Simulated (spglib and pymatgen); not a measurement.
Space group Pnma (No. 62); a = 7.1544 Å, b = 4.6271 Å, c = 7.9891 Å, α = β = γ = 90.00°

```json
[
 {"atom": "Ce", "site": "4c", "symmetry": ".m.", "x": "0.0059", "y": "0.2500", "z": "0.7764"},
 {"atom": "Zn", "site": "4c", "symmetry": ".m.", "x": "0.2055", "y": "0.2500", "z": "0.4180"},
 {"atom": "Au", "site": "4c", "symmetry": ".m.", "x": "0.2752", "y": "0.2500", "z": "0.0864"}
]
```

All Ce atoms are moved by 0.15 Å along [110], the rest is kept.

Give the symmetry of the changed crystal and its independent sites.

Monoclinic, point group m (order 2, from 8), Pearson symbol mP12. Geometry alone; nothing is said of energy. Sites in one of the equivalent settings:

Space group Pc (No. 7); a = 4.6271 Å, b = 7.9891 Å, c = 7.1544 Å, α = β = γ = 90.00°

```csv
atom,site,symmetry,x,y,z
Ce,2a,1,0.2324,0.0264,0.4883
Ce,2a,1,0.7324,0.4736,0.4765
Zn,2a,1,0.7500,0.1680,0.7945
Zn,2a,1,0.2500,0.3320,0.2055
Au,2a,1,0.7500,0.1636,0.2248
Au,2a,1,0.2500,0.6636,0.2752
```

The structure is the DFT-relaxed one (GGA, GGA+U or r2SCAN) of Materials Project entry mp-13549. (spglib and pymatgen; tolerance 0.01 Å.)
